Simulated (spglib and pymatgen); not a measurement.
# PrScSi: a form to analyse

Space group I4/mmm (No. 139); a = b = 4.3109 Å, c = 16.0237 Å, α = β = γ = 90.00°

```json
[
 {"atom": "Pr", "site": "4e", "symmetry": "4mm", "x": "0.0000", "y": "0.0000", "z": "0.3236"},
 {"atom": "Sc", "site": "4c", "symmetry": "mmm.", "x": "0.0000", "y": "0.5000", "z": "0.0000"},
 {"atom": "Si", "site": "4e", "symmetry": "4mm", "x": "0.0000", "y": "0.0000", "z": "0.1202"}
]
```

List the spots of the zero-order Laue zone for the beam along [001].

one of each Friedel pair, out to 0.93 1/Å (kinematic intensities, thin crystal, no double diffraction; above 0.5 % of the strongest):

| hkl | g (1/Å) | d (Å) | I (%) |
|---|---|---|---|
| 110 | 0.328 | 3.048 | 38 |
| 1 -1 0 | 0.328 | 3.048 | 38 |
| 200 | 0.464 | 2.155 | 100 |
| 020 | 0.464 | 2.155 | 100 |
| 220 | 0.656 | 1.524 | 48 |
| 2 -2 0 | 0.656 | 1.524 | 48 |
| 310 | 0.734 | 1.363 | 8.0 |
| 3 -1 0 | 0.734 | 1.363 | 8.0 |
| 130 | 0.734 | 1.363 | 8.0 |
| 1 -3 0 | 0.734 | 1.363 | 8.0 |
| 400 | 0.928 | 1.078 | 20 |
| 040 | 0.928 | 1.078 | 20 |

The structure is the DFT-relaxed one (GGA, GGA+U or r2SCAN) of Materials Project entry mp-1024960. (spglib and pymatgen; tolerance 0.01 Å.)
